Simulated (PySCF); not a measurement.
Ligand exchange on a metal centre used in film growth or etching (Zr OCH3-SH). Gas-phase values, no solvent. One relaxed conformer stands for each flexible species; it need not be the lowest.

The LUMO from two functionals at the same geometries (PBE-D3(BJ)/def2-SVP), both in PySCF: PBE-D3(BJ)/def2-TZVP and TPSSh-D3(BJ)/def2-TZVP. 

```csv
species,PBE-D3(BJ)/def2-TZVP (eV)
0 of 4 OCH3 replaced by SH ([Zr(OCH3)4]),-0.54
1 of 4 OCH3 replaced by SH ([Zr(OCH3)3(SH)]),-1.29
3 of 4 OCH3 replaced by SH ([Zr(OCH3)(SH)3]),-2.63
```

### Question
What does TPSSh-D3(BJ)/def2-TZVP give for each?

### Answer

- 0 of 4 OCH3 replaced by SH ([Zr(OCH3)4]): -0.08
- 1 of 4 OCH3 replaced by SH ([Zr(OCH3)3(SH)]): -0.84
- 3 of 4 OCH3 replaced by SH ([Zr(OCH3)(SH)3]): -2.25
Over these rows, drawn at random from the members with no instability flagged (it was tested for open shells, ions and some series alone), PBE minus TPSSh-D3(BJ): mean -0.43 eV, from -0.47 eV to -0.38 eV.
